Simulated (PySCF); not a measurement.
Gas-phase reaction: MoF₆ + FO ⇌ MoOF₄ + 3 F

Computed with PySCF and rigid-rotor harmonic-oscillator thermochemistry at 1 bar. † marks an energy on the PBE0/def2-TZVP geometry and frequencies; other levels use their own. CCSD(T) freezes the core. Open shells (unrestricted): FO (multiplicity 2, electronic degeneracy 4), F (multiplicity 2, electronic degeneracy 6); the rest are closed-shell singlets. Spin-orbit splitting is ignored; it lowers the true energy and changes the entropy of FO, F. B3LYP is the form with VWN-RPA correlation. Mo: scalar-relativistic def2 core potential, no spin-orbit coupling. CCSD(T) isn't extrapolated to the basis-set limit. The harmonic model lacks anharmonicity and excited electronic states, which grow with temperature; levels with a mode under 35 cm⁻¹ are left out. Soft modes under 120 cm⁻¹ make the harmonic entropy rough for MoF₆, MoOF₄. Warning, large T1 diagnostic: MoF₆, MoOF₄ (CCSD(T)/def2-SVP†).

```
level               ΔE electronic, kJ  ΔH°(298 K), kJ  ΔS°(298 K), J/K  ΔG°(1200 K), kJ
------------------  -----------------  --------------  ---------------  ---------------
B3LYP/def2-TZVP†                  415             410              250              105
CCSD(T)/def2-SVP†                 309             304              250               -1
M06-2X/def2-TZVP†                 368             363              250               58
PBE/def2-SVP                      558             554              251              248
PBE0/def2-QZVP†                   415             410              250              105
PBE0/def2-SVP†                    429             424              250              119
ωB97M-V/def2-TZVP†                412             407              250              102
ωB97X-V/def2-TZVP†                419             414              250              109
```
ΔH° is lowest at CCSD(T)/def2-SVP† and highest at PBE/def2-SVP. No reference value is set beside these.
